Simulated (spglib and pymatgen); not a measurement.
```cif
data_Cr6O72P18Sn6Sr6
_chemical_formula_sum 'Sr6 Cr6 Sn6 P18 O72'
_space_group_name_H-M_alt 'R-3 :H'
_space_group_IT_number 148
_space_group_name_Hall '-R 3'
_cell_length_a 8.58916
_cell_length_b 8.58916
_cell_length_c 23.08695
_cell_angle_alpha 90.000
_cell_angle_beta 90.000
_cell_angle_gamma 120.000
loop_
_atom_site_label
_atom_site_type_symbol
_atom_site_symmetry_multiplicity
_atom_site_Wyckoff_symbol
_atom_site_fract_x
_atom_site_fract_y
_atom_site_fract_z
_atom_site_occupancy
Sr1 Sr 3 a 0.00000 0.00000 0.00000 1
Sr2 Sr 3 b 0.00000 0.00000 0.50000 1
Cr1 Cr 6 c 0.00000 0.00000 0.15003 1
Sn1 Sn 6 c 0.00000 0.00000 0.35073 1
P1 P 18 f 0.29120 0.00340 0.24830 1
O1 O 18 f 0.21717 0.02643 0.30733 1
O2 O 18 f 0.05300 0.21430 0.19740 1
O3 O 18 f 0.19847 0.15073 0.09263 1
O4 O 18 f 0.00237 0.18133 0.58833 1
```

Task: Which lines does a powder of this crystal give with Co Kα radiation (λ = 1.79026 Å)?

Result: Simulated powder pattern, Co Kα, λ = 1.79026 Å (kinematic, ideal powder, no thermal factors, no anomalous dispersion; the 30 strongest lines at most, above 1 %, up to 2θ = 90°):

```csv
2θ (°),d (Å),I/Imax (%),hkl
13.36,7.696,7.5,(0003)
14.53,7.080,8.6,(1 0 -1 1)
22.64,4.560,9.3,(1 0 -1 4)
24.06,4.295,100,(1 1 -2 0)
27.62,3.750,61,(1 1 -2 3)+(2 -1 -1 3)
29.29,3.540,6.0,(2 0 -2 2)
33.28,3.126,12,(0 2 -2 4)
36.40,2.866,97,(2 -1 -1 6)+(1 1 -2 6)
37.42,2.791,7.9,(2 1 -3 1)+(3 -1 -2 1)
38.26,2.732,6.0,(1 2 -3 2)+(3 -2 -1 2)
38.87,2.690,6.2,(0 1 -1 8)
42.33,2.479,35,(3 0 -3 0)
44.58,2.360,4.8,(3 0 -3 3)+(0 3 -3 3)
46.23,2.280,7.3,(2 0 -2 8)
49.27,2.147,7.6,(2 2 -4 0)
49.46,2.140,4.8,(2 1 -3 7)+(3 -1 -2 7)
50.87,2.084,18,(0 3 -3 6)+(3 0 -3 6)
52.78,2.014,16,(1 2 -3 8)+(3 -2 -1 8)
57.03,1.875,32,(4 -2 -2 6)+(2 2 -4 6)
60.22,1.784,5.8,(2 1 -3 10)+(3 -1 -2 10)
64.46,1.678,8.8,(3 1 -4 8)+(4 -1 -3 8)
66.93,1.623,22,(1 4 -5 0)+(4 1 -5 0)
67.56,1.610,4.8,(0 1 -1 14)
72.16,1.520,7.6,(0 3 -3 12)+(3 0 -3 12)
72.85,1.508,8.2,(2 0 -2 14)
73.53,1.496,22,(5 -4 -1 6)+(4 1 -5 6)
77.41,1.432,6.7,(3 3 -6 0)
78.00,1.422,8.2,(3 -2 -1 14)+(1 2 -3 14)
83.70,1.342,4.9,(6 -3 -3 6)+(3 3 -6 6)
88.04,1.288,6.7,(4 -1 -3 14)+(3 1 -4 14)
```

Structure: Materials Project mp-560855, relaxed with DFT. Worked out with spglib and pymatgen to 0.01 Å.
